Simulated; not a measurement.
Dissociation curve of SiH, doublet.

CASSCF(5,5)/aug-cc-pVTZ.

The active space was taken from AVAS on the full valence shells. The lowest solution found at each distance is kept, so the active orbitals can change their character along the curve. Natural occupation numbers of the active orbitals:

```tsv
R / Å	occupations
1.01	1.99 1.92 1.00 0.08 0.01
1.11	1.99 1.92 1.00 0.08 0.01
1.18	1.99 1.92 1.00 0.08 0.01
1.25	1.99 1.92 1.00 0.07 0.02
1.29	1.99 1.92 1.00 0.07 0.02
1.36	1.99 1.92 1.00 0.07 0.02
1.39	1.98 1.92 1.00 0.07 0.02
1.43	1.98 1.92 1.00 0.07 0.02
1.46	1.98 1.93 1.00 0.07 0.02
1.53	1.98 1.93 1.00 0.07 0.03
1.62	1.97 1.93 1.00 0.07 0.03
1.70	1.97 1.93 1.00 0.06 0.04
1.80	1.97 1.92 1.00 0.06 0.05
1.91	1.96 1.92 1.00 0.06 0.06
2.07	1.96 1.90 1.00 0.09 0.06
2.26	1.95 1.86 1.00 0.13 0.06
2.53	1.95 1.78 1.00 0.22 0.05
2.82	1.96 1.65 1.00 0.35 0.05
3.11	1.96 1.48 1.00 0.51 0.05
3.52	1.96 1.29 1.00 0.71 0.05
4.11	1.96 1.13 1.00 0.86 0.05
4.84	1.96 1.05 1.00 0.94 0.05
```
